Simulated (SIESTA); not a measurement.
SIESTA 5.4.2, DFT, PBE, numerical atomic orbitals DZP, PseudoDojo PBE standard norm-conserving (rewritten from UPF to PSML): Ge, atoms displaced (from the phase in space group 194, mp-1091415) (Ge8), 8 atoms. Basis and mesh were picked for this test and aren't claimed converged.

| Property | Result |
|---|---|
| cell | 4.00, 4.00, 13.16 Å; 90, 90, 120° |
| distance to the nearest atom | 2.40 to 2.43 Å |
| task | scf |
| k mesh | 4×4×1 |
| PAO.BasisSize | DZP |
| PAO.EnergyShift | 0.01 Ry |
| ElectronicTemperature | 300 K |
| MaxSCFIterations | 200 |
| SCF.Mixer.Method | Pulay |
| SCF.Mixer.Weight | 0.25 |
| SCF.Mixer.History | 6 |
| SCF.DM.Tolerance | 0.0001 |
| Diag.ParallelOverK | true |
| SolutionMethod | diagon (default) |
| Diag.Algorithm | Divide-and-Conquer (default) |
| SCF.Mix | Hamiltonian (default) |
| SCF.H.Tolerance | 0.001 eV (default) |
| SCF.Mixer.Variant | stable (default) |
| k-points (reference run) | 11 |
| basis orbitals (reference run) | 144 |
| electrons (reference run) | 112 |
| real-space mesh (reference run) | 54×54×200 |

```xyz
8
Lattice="4.0031 0.0000 0.0000 -2.0016 3.4668 0.0000 0.0000 0.0000 13.1567" Properties=species:S:1:pos:R:3 pbc="T T T"
Ge     1.9472     3.4418     5.3218
Ge     3.9842     0.0096     7.8175
Ge     3.9761     0.0344    11.9474
Ge     3.9763     0.0018     1.2232
Ge    -0.0350     2.3389     4.5428
Ge     2.0083     1.1356     8.6265
Ge     2.0202     1.1331    11.1080
Ge     0.0032     2.3295     2.0668
```

Yardstick: the run with MeshCutoff = 600 Ry, which is not proven converged either. Each setting ran once; only counts and results are compared.

Measured:

```
setting                   mesh  energy against the reference  difference in forces (largest component)  difference in pressure
-------------------  ---------  ----------------------------  ----------------------------------------  ----------------------
the reference        54×54×200                             —                                         —                       —
MeshCutoff = 400 Ry  48×48×160                 −1.9 meV/atom                                 2.0 meV/Å               0.024 GPa
MeshCutoff = 150 Ry  30×30×100                  −47 meV/atom                                  30 meV/Å                0.51 GPa
```

Problem. Estimate the difference from the reference for MeshCutoff = 300 Ry.

Solution. mesh: 40×40×144; energy against the reference: −7.0 meV/atom; difference in forces (largest component): 2.8 meV/Å; difference in pressure: 0.076 GPa. Total energies are compared here; the mesh comes in steps, so neighbouring cutoffs can share one.
